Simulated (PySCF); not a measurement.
Gas-phase reaction: CH3SiH2 + C4H6 (butadiene) = ethylsilane + C3H3 (propargyl)

Computed with PySCF (xtb for GFN2) and rigid-rotor harmonic-oscillator thermochemistry at 1 bar. † marks an energy on the PBE0/def2-TZVP geometry and frequencies; other levels use their own. MP2 and CCSD(T) freeze the core. 6-31G* has spherical d functions here. Open shells (unrestricted): CH3SiH2 (multiplicity 2), C3H3 (propargyl) (multiplicity 2); the rest are closed-shell singlets. GFN2 has no spin-polarisation term. B3LYP is the form with VWN-RPA correlation. CH3SiH2: computed as isolated molecules; such fragments, hydroxides, amides, oligomers or adducts are transient or little studied in the gas. MP2 isn't extrapolated to the basis-set limit; its ΔH°(298 K) is 95.8 kJ in def2-SVP and 95.7 kJ in def2-TZVPP. CCSD(T) isn't extrapolated to the basis-set limit; its ΔH°(298 K) is 67.6 kJ in def2-SVP and 63.6 kJ in def2-TZVPP. The harmonic model lacks anharmonicity and excited electronic states, which grow with temperature; levels with a mode under 35 cm⁻¹ are left out. Internal rotation in CH3SiH2, C4H6 (butadiene), ethylsilane is treated as a harmonic vibration of one conformer, which makes the entropy rough. Warning, large T1 diagnostic: C3H3 (propargyl) (CCSD(T)/def2-TZVPP†). Warning, spin contamination: C3H3 (propargyl) (CCSD(T)/def2-TZVPP†, HF/6-31G*, MP2/def2-TZVPP†).

ΔH° and ΔS° at 298 K: B3LYP/def2-TZVP† 58 kJ, 7 J/K; CCSD(T)/def2-TZVPP† 64 kJ, 7 J/K; GFN2-xTB 25 kJ, 7 J/K; HF/6-31G* 29 kJ, 8 J/K; MP2/def2-TZVPP† 96 kJ, 7 J/K.

Q: With the heat capacities included, give log10 K (1 bar) at 1000, 1400, 1800, 2000, 2500 K from B3LYP/def2-TZVP†, CCSD(T)/def2-TZVPP†, GFN2-xTB, HF/6-31G*, MP2/def2-TZVPP†.

A: 
| T (K) | B3LYP/def2-TZVP† | CCSD(T)/def2-TZVPP† | GFN2-xTB | HF/6-31G* | MP2/def2-TZVPP† |
|---|---|---|---|---|---|
| 1000 | -2.4 | -2.7 | -0.7 | -0.8 | -4.4 |
| 1400 | -1.4 | -1.7 | -0.2 | -0.2 | -2.9 |
| 1800 | -0.9 | -1.1 | 0.0 | 0.1 | -2.0 |
| 2000 | -0.7 | -0.9 | 0.1 | 0.2 | -1.7 |
| 2500 | -0.4 | -0.5 | 0.3 | 0.5 | -1.2 |
